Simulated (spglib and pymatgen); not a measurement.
# PmSm3: a form to analyse

```yaml
crystal:
  lattice:
    - [-2.57178, 2.57178, 5.14508]
    - [2.57178, -2.57178, 5.14508]
    - [2.57178, 2.57178, -5.14508]
  atoms:
    - { symbol: Pm, position: [0.00000, 0.00000, 0.00000] }
    - { symbol: Sm, position: [0.75000, 0.25000, 0.50000] }
    - { symbol: Sm, position: [0.25000, 0.75000, 0.50000] }
    - { symbol: Sm, position: [0.50000, 0.50000, 0.00000] }
```

Task: Compute the reciprocal basis b1, b2, b3 (a_i·b_j = 2π δ_ij).

Result: rows in 1/Å:
```
0.0000  1.2216  0.6106
1.2216  0.0000  0.6106
1.2216  1.2216  0.0000
```

Zone volume 1.822 Å⁻³.

Task: Reduce the Γ-centred 6×6×6 Monkhorst–Pack mesh by symmetry and time reversal: how many points are left?

Result: 30 of 216.

The structure is the DFT-relaxed one (GGA, GGA+U or r2SCAN) of Materials Project entry mp-1186633. Worked out with spglib and pymatgen to 0.01 Å.
